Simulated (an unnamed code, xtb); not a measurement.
One start relaxed at several levels (xtb for GFN2-xTB, else the unnamed code in def2-TZVP; the unnamed code runs unrestricted): [Al(Me)2(OH)]+, ligands placed rigidly round Al1: trigonal planar.

```xyz
11

Al     0.3897    -0.2381     0.0487
C      0.2841     1.2328    -1.3015
H     -0.7357     1.3570    -1.6735
H      0.9233     1.0677    -2.1706
H      0.5671     2.1949    -0.8652
C     -1.2011    -0.6751     1.1768
H     -2.1219    -0.6626     0.5887
H     -1.3363     0.0662     1.9688
H     -1.1360    -1.6524     1.6570
O      1.7878    -1.0899     0.2312
H      2.5790    -1.6006     0.3397
```
Charge +1, spin multiplicity 2.

Bonds are judged by distance (1.2 times the sum of covalent radii, 1.32 for bridging hydrogen, 1.5 where pieces are held stiffly; atoms across a flat four-ring of two O, N, S or halogen bridges, and doubly bridged s-block atoms, are not joined).

The multiplicity alone is fixed; the levels may sit in different spatial states.

```csv
level,first stationary point,lowering from it (kcal/mol),final structure,point group,Al–C bonds (Å),Al–O bonds (Å),C–H bonds (Å),lowest mode (cm⁻¹),"rough cost (core-s, shared machine)"
GFN2-xTB,very flat minimum (lowest mode 14 cm⁻¹; its symmetry is not resolved),0.0,"same bonds, trigonal planar",C1,2.037,1.615,1.090 to 1.092,14,-
PBE,very flat minimum (lowest mode 14 cm⁻¹; its symmetry is not resolved),0.0,"same bonds, trigonal planar",Cs,2.028 to 2.040,1.640,1.093 to 1.100,14,400
PBE0,minimum,0.0,[?],Cs,[?],[?],[?],28,800
```

Question: Estimate the withheld PBE0 entries.

Answer: 
- PBE0, final structure: same bonds, planar with angles of 105°, 118° and 137°
- PBE0, Al–C bonds (Å): 1.988 to 2.087
- PBE0, Al–O bonds (Å): 1.619
- PBE0, C–H bonds (Å): 1.085 to 1.095

GFN2-xTB: This xTB method has no spin polarisation; the multiplicity only sets the occupations.
PBE, PBE0: At the end point <S²> = 0.76.
